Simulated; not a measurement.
A user runs the unnamed code on Mo (Im-3m, 1 atom in the cell) and asks whether the run is sound. The aim is a self-consistent single point with DFT, PBE, plane waves, PAW files.

The input file:

Input for the unnamed code:
```yaml
crystal:
  lattice:
    - [-1.60756700, 1.60756700, 1.60756700]
    - [1.60756700, -1.60756700, 1.60756700]
    - [1.60756700, 1.60756700, -1.60756700]
  atoms:
    - { symbol: Mo, position_ang: [0.00000000, 0.00000000, 0.00000000] }
basis:
  ecutwfc: 210.0 eV
kpoints:
  mp_grid: { grid: [19, 19, 19] }
hamiltonian:
  xc: pbe
  pseudopotentials: { paw: { folder: ./paw }, kind: paw }
scf:
  occupations: { method: gaussian, width: 0.136 eV }
output:
  forces: true
  eigenvalues: true
  stress: true
```

The program printed (abridged):

```
WARN basis.ecutwfc = 210 eV is below the records' recommended cutoff, and the density's cutoff is lower with it unless basis.ecutrho_ratio is high enough to …
Pseudopotentials: kind: paw
Pseudopotential: Mo, paw, valence charge 14
Crystal: 1 atoms, lattice volume = 16.618 Å³
Basis set: ecut = 210 eV, 135 PW (Γ), exchange–correlation on 30×30×30 points (8 copies of the dense FFT grid, shifted against one another)
Bands: 11, of which v1, the nominal top of the filled ones, is band 7 counted from 1 (6 counted from 0)
Symmetry: 48 space group operations
Space group: Im-3m (ITA 229), of the structure as read, at distance tolerance 2.6e-5 Å
k-points: 220 of 6859
Initial density: superposition of atomic densities (chi_scale 0.1, normalization cell)
Initial wavefunctions: pseudopotential atomic-orbital guess
Eigensolver: davidson
Functional: x = pbe(κ = 0.804, μ = 0.2195149727645171), c = pbe(β = 0.06672455060314922)
SCF iter   1: F=—  HF=-4955.119212 eV  |F-HF|=—  |Δ(HF+E_count)|=         —  Δρ=1.22e-1  dr2=2.68e0  ethr=3.10e-3  ⟨swp⟩=5.1  Hψ=12528  notcnv=0
all-band conjugate gradients solve this SCF's bands
preconditioner: auto → none
SCF iter   2: F=—  HF=-4954.046108 eV  |F-HF|=—  |Δ(HF+E_count)|=    1.07e0  Δρ=1.96e-2  dr2=2.21e-2  ethr=3.10e-3  ⟨swp⟩=2.0  Hψ=6584  notcnv=0  defer=16
SCF iter   3: F=—  HF=-4954.051061 eV  |F-HF|=—  |Δ(HF+E_count)|=   4.95e-3  Δρ=9.45e-3  dr2=4.50e-3  ethr=1.58e-4  ⟨swp⟩=1.0  Hψ=2675  notcnv=0  defer=16
SCF iter   4: F=—  HF=-4954.053069 eV  |F-HF|=—  |Δ(HF+E_count)|=   2.01e-3  Δρ=8.24e-4  dr2=4.36e-5  ethr=3.22e-5  ⟨swp⟩=1.0  Hψ=2404  notcnv=0  defer=16
SCF iter   5: F=—  HF=-4954.053076 eV  |F-HF|=—  |Δ(HF+E_count)|=   6.83e-6  Δρ=4.23e-5  dr2=1.17e-7  ethr=3.11e-7  ⟨swp⟩=2.1  Hψ=3012  notcnv=0  defer=16
SCF iter   6: F=-4954.053076 eV  HF=-4954.053076 eV  |F-HF|=1.61e-9  |Δ(HF+E_count)|=   6.00e-8  Δρ=5.24e-6  dr2=4.19e-9  ethr=7.14e-10  ⟨swp⟩=4.4  Hψ=10186  notcnv=0
SCF 1 converged in 6 iterations: F = -4954.053076 eV  dr2 = 4.19e-9
Free energy (F): -4954.053076 eV
Internal energy: -4954.046734 eV  (E = F + TS)
E sigma→0 (E₀):  -4954.049905 eV
Entropy (-TS):   -0.006342 eV (-6.342 meV/atom)
Fermi energy:    19.719691 eV
--- Forces (eV/Å), atoms counted from 1 ---
  atom   1  Mo    -0.00000000    -0.00000000     0.00000000
--- Stress (GPa, compression-positive) ---
       -4.440066      -0.000000       0.000000
       -0.000000      -4.440066      -0.000000
        0.000000       0.000000      -4.440066
  P = ⅓ Tr σ = -4.4401 GPa (-44.401 kbar)
  The stress holds the Pulay correction. Without it, at fixed plane waves, as pw.x and ABINIT print it: P = -112.7400 GPa
```

**Question.** Can these results be used? Check the input.

**Answer.** The run is not sound. The fault is a basis or grid far too coarse for these potentials. The error of an incomplete plane-wave basis or grid does not cancel at such settings. To fix it, restore the cutoff that the potentials need and check convergence. The run converged in 6 iterations without an error; against the sound input the free energy rises by 1.97 eV/atom and the pressure goes from -11.90 to -4.44 GPa. At a fixed set of plane waves, without the program's Pulay estimate, the pressure is -112.74 GPa against -11.94 GPa.

The sound input it was made from differs as follows (other fixes are possible):
```diff
-basis:
-  ecutwfc: 210.0 eV
```

With that input, the run converged in 6 iterations: free energy E − TS (on the zero of these files) -4956.0273 eV; Fermi level (on the code's own zero) 19.62 eV; pressure -11.90 GPa (DFT, PBE, plane waves, PAW files).

On the sound input: the starting cell comes from a database of computed structures (which also holds hypothetical and non-ambient phases and stackings), without a prior relaxation at this level. Its lattice was rescaled by a random factor within 2.5 % of one. Spin polarisation is off. With a pressure of about -12 GPa the cell is away from its equilibrium volume at this level. The unnamed code's pressure includes its estimate of the finite-basis (Pulay) stress.
